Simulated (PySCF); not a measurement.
Gas-phase reaction: 2 C2F6 = 2 C2F5 + F2

Computed with PySCF and rigid-rotor harmonic-oscillator thermochemistry at 1 bar. † marks an energy on the PBE0/def2-TZVP geometry and frequencies; other levels use their own. CCSD(T) freezes the core. Open shells (unrestricted): C2F5 (multiplicity 2); the rest are closed-shell singlets. C2F5: computed as isolated molecules; such fragments, hydroxides, amides, oligomers or adducts are transient or little studied in the gas. CCSD(T) isn't extrapolated to the basis-set limit.

```json
[
 {"level": "BLYP/def2-TZVP†", "ΔH°(298 K), kJ": "796"},
 {"level": "CCSD(T)/def2-SVP†", "ΔH°(298 K), kJ": "904"},
 {"level": "PBE/def2-TZVP†", "ΔH°(298 K), kJ": "[?]"},
 {"level": "PBE0/def2-TZVP", "ΔH°(298 K), kJ": "[?]"},
 {"level": "LDA/def2-TZVP†", "ΔH°(298 K), kJ": "940"},
 {"level": "ωB97X-V/def2-TZVP†", "ΔH°(298 K), kJ": "[?]"}
]
```

Problem. Some entries are withheld; supply them.

Solution. 
- PBE/def2-TZVP†, ΔH°(298 K), kJ: 830
- PBE0/def2-TZVP, ΔH°(298 K), kJ: 867
- ωB97X-V/def2-TZVP†, ΔH°(298 K), kJ: 888
